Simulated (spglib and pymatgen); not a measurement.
Simulated powder pattern, Fe Kα, λ = 1.93735 Å (kinematic, ideal powder, no thermal factors, no anomalous dispersion; the 14 strongest lines at most, above 1 %, up to 2θ = 90°):

```csv
2θ (°),I/Imax (%)
13.20,100
21.39,21
23.99,25
27.47,34
33.90,30
36.10,31
36.52,17
37.05,37
39.16,18
43.39,16
43.58,26
43.73,16
44.07,19
51.09,30
```

Which structure gives this pattern?
(A) KEuPO4, Pnma (No. 62), a = 7.4269 Å, b = 5.6225 Å, c = 9.7768 Å, α = β = γ = 90.00°
(B) KPPbS4, Pnma (No. 62), a = 17.1137 Å, b = 6.7081 Å, c = 6.5685 Å, α = β = γ = 90.00°
(C) KEuPS4, Pnma (No. 62), a = 16.8589 Å, b = 6.6455 Å, c = 6.5406 Å, α = β = γ = 90.00°
(D) KBaPS4, Pnma (No. 62), a = 12.1637 Å, b = 6.7556 Å, c = 9.8133 Å, α = β = γ = 90.00°

C, KEuPS4, Pnma (No. 62), a = 16.8589 Å, b = 6.6455 Å, c = 6.5406 Å, α = β = γ = 90.00°

Other candidates: KEuPO4, DFT-relaxed, Materials Project mp-18045; KPPbS4, DFT-relaxed, Materials Project mp-638150; KBaPS4, DFT-relaxed, Materials Project mp-17088.

Structure: Materials Project mp-628735, relaxed with DFT. By spglib and pymatgen, symprec 0.01 Å.
